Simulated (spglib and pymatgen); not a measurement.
Space group Pmm2 (No. 25); a = 4.6111 Å, b = 9.2075 Å, c = 6.4822 Å, α = 90.00°, β = 90.00°, γ = 90.00°

```json
[
 {"atom": "Mn", "site": "1d", "symmetry": "mm2", "x": "0.5000", "y": "0.5000", "z": "0.4992"},
 {"atom": "Cd", "site": "2g", "symmetry": "m..", "x": "0.0000", "y": "0.2544", "z": "0.9999"},
 {"atom": "Cd", "site": "1c", "symmetry": "mm2", "x": "0.5000", "y": "0.0000", "z": "0.5014"},
 {"atom": "Te", "site": "2h", "symmetry": "m..", "x": "0.5000", "y": "0.2575", "z": "0.7439"},
 {"atom": "Te", "site": "1a", "symmetry": "mm2", "x": "0.0000", "y": "0.0000", "z": "0.2460"},
 {"atom": "Te", "site": "1b", "symmetry": "mm2", "x": "0.0000", "y": "0.5000", "z": "0.2659"}
]
```

Question: List all atoms of the conventional cell.

Answer: 8 atoms, in fractional coordinates:

| atom | x | y | z |
|---|---|---|---|
| Mn | 0.5000 | 0.5000 | 0.4992 |
| Cd | 0.0000 | 0.2544 | 0.9999 |
| Cd | 0.0000 | 0.7456 | 0.9999 |
| Cd | 0.5000 | 0.0000 | 0.5014 |
| Te | 0.5000 | 0.2575 | 0.7439 |
| Te | 0.5000 | 0.7425 | 0.7439 |
| Te | 0.0000 | 0.0000 | 0.2460 |
| Te | 0.0000 | 0.5000 | 0.2659 |

The structure is the DFT-relaxed one (GGA, GGA+U or r2SCAN) of Materials Project entry mp-1221667. By spglib and pymatgen, symprec 0.01 Å.
